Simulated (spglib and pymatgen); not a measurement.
# Eu(ZnGe)$_{2}$ in I4/mmm

Space group I4/mmm (No. 139); a = b = 4.2985 Å, c = 10.6104 Å, α = β = γ = 90.00°

```tsv
atom	site	symmetry	x	y	z
Eu	2a	4/mmm	0.0000	0.0000	0.0000
Zn	4d	-4m2	0.0000	0.5000	0.2500
Ge	4e	4mm	0.0000	0.0000	0.3813
```

In the conventional cell, repeated periodically, the Ge atom at (0.0000, 0.0000, 0.3813) of the first cell is removed; no atom relaxes.

Problem. Give the symmetry of the changed crystal and its independent sites.

Solution. Tetragonal, point group 4mm (order 8, from 16), Pearson symbol tP9. Sites in one of the equivalent settings:

Space group P4mm (No. 99); a = b = 4.298 Å, c = 10.610 Å, α = β = γ = 90.00°

```json
[
 {"atom": "Eu", "site": "1a", "symmetry": "4mm", "x": "0.0000", "y": "0.0000", "z": "0.0000"},
 {"atom": "Zn", "site": "2c", "symmetry": "2mm.", "x": "0.0000", "y": "0.5000", "z": "0.2500"},
 {"atom": "Ge", "site": "1b", "symmetry": "4mm", "x": "0.5000", "y": "0.5000", "z": "0.1187"},
 {"atom": "Eu", "site": "1b", "symmetry": "4mm", "x": "0.5000", "y": "0.5000", "z": "0.5000"},
 {"atom": "Zn", "site": "2c", "symmetry": "2mm.", "x": "0.0000", "y": "0.5000", "z": "0.7500"},
 {"atom": "Ge", "site": "1a", "symmetry": "4mm", "x": "0.0000", "y": "0.0000", "z": "0.6187"},
 {"atom": "Ge", "site": "1b", "symmetry": "4mm", "x": "0.5000", "y": "0.5000", "z": "0.8813"}
]
```

Coordinates from mp-20771 of the Materials Project (computed, not measured). (spglib and pymatgen; tolerance 0.01 Å.)
